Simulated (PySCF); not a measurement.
Gas-phase reaction: trisilylamine + H3SiNH2 → 2 HSiNH2 + 2 SiH4

Method: PySCF energies plus ideal-gas RRHO corrections (1 bar). † marks an energy on the PBE0/def2-TZVP geometry and frequencies; other levels use their own. MP2 freezes the core. All species are closed-shell singlets. H3SiNH2, HSiNH2: computed as isolated molecules; such fragments, hydroxides, amides, oligomers or adducts are transient or little studied in the gas. MP2 isn't extrapolated to the basis-set limit.

```csv
level,"ΔH°(298 K), kJ"
BLYP/def2-TZVP†,[?]
HF/def2-TZVP†,[?]
MP2/def2-SVP†,[?]
MP2/def2-TZVPP†,438
PBE/def2-TZVP†,364
PBE0/def2-SVP†,380
PBE0/def2-TZVP,[?]
LDA/def2-TZVP†,427
ωB97M-V/def2-TZVP†,400
```

Fill in the missing entries.


- BLYP/def2-TZVP†, ΔH°(298 K), kJ: 322
- HF/def2-TZVP†, ΔH°(298 K), kJ: 408
- MP2/def2-SVP†, ΔH°(298 K), kJ: 403
- PBE0/def2-TZVP, ΔH°(298 K), kJ: 401
